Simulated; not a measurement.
This concerns the energy of the reaction as written. Reaction: 5 Ti (hcp) + H2 (gas) + 5/2 N2 (gas) → cell A. A negative value means that the right-hand side lies lower.

Cell A: a slab of composition Ti5H2N5, 12 atoms, square cell of 3.00 Å (9.0 Å²), symmetry P4/mmm within 0.02 Å, 11.3 Å thick under 15 Å of vacuum, in-plane vectors held at the given values, so it may be strained; planes from bottom to top: H | N | Ti | TiN × 3 | Ti | N | H; a model cell; partly filled levels (a metallic host or states in the gap) with PBE; spin state with PBE: no moments, k-point mesh 10×10×1.
```yaml
crystal:
  lattice:
    - [2.99813, 0.00000, 0.00000]
    - [0.00000, 2.99813, 0.00000]
    - [0.00000, 0.00000, 26.52000]
  atoms:
    - { symbol: Ti, position: [0.00000, 0.00000, 0.34448] }
    - { symbol: N, position: [0.50000, 0.50000, 0.32593] }
    - { symbol: Ti, position: [0.50000, 0.50000, 0.42075] }
    - { symbol: N, position: [0.00000, 0.00000, 0.42076] }
    - { symbol: Ti, position: [0.00000, 0.00000, 0.50000] }
    - { symbol: N, position: [0.50000, 0.50000, 0.50000] }
    - { symbol: Ti, position: [0.50000, 0.50000, 0.57925] }
    - { symbol: N, position: [0.00000, 0.00000, 0.57924] }
    - { symbol: Ti, position: [0.00000, 0.00000, 0.65552] }
    - { symbol: N, position: [0.50000, 0.50000, 0.67407] }
    - { symbol: H, position: [0.50000, 0.50000, 0.71352] }
    - { symbol: H, position: [0.50000, 0.50000, 0.28648] }
```

Reference: Ti (hcp, P6₃/mmc), 2 atoms in the cell; spin state with PBE: run without spin, k-point mesh 24×24×14 on the run's own vectors. Conventional cell: a = 2.940 Å, b = 2.940 Å, c = 4.654 Å, α = 90.00°, β = 90.00°, γ = 120.00°.

Reference: an isolated H2 molecule (singlet) in a box of 11 × 11 × 13 Å.

Reference: an isolated N2 molecule (singlet) in a box of 11 × 11 × 13 Å.

All numbers come from an electronic-structure code, plane waves with PAW, its PAW set soft_1, cutoff 420 eV, 500 eV for r2SCAN. The structures are at rest with PBE, within the held lattices; other levels are single points on them. Neutral cells; Fermi-Dirac smearing of at most 0.10 eV in the solids, energies taken to zero width. The lattices are those relaxed with PBE or held as stated, so at other levels the solids can be strained, which adds to the spread. A dispersion term (D3(BJ), or D4 for r2SCAN) was computed beside these levels and is taken off wherever the name lacks it. No zero-point or thermal terms. Cells are local rest points, mostly with their start's symmetry. Values are for these cell sizes. Cell A has symmetry P4/mmm within 0.02 Å and got no random move, so less symmetric positions, which may lie lower, weren't tried.

Task: What value does PBE give?

Result: -14.18 eV, for 5 Ti (hcp) + H2 (gas) + 5/2 N2 (gas) → cell A.

Task: What do the other levels give, and how wide is the spread?

Result: 
```json
[
 {"Method": "r2SCAN", "value (eV)": "-16.04", "less PBE": "-1.86"}
]
```

The levels shown span 1.86 eV, from r2SCAN (-16.04) to PBE (-14.18).
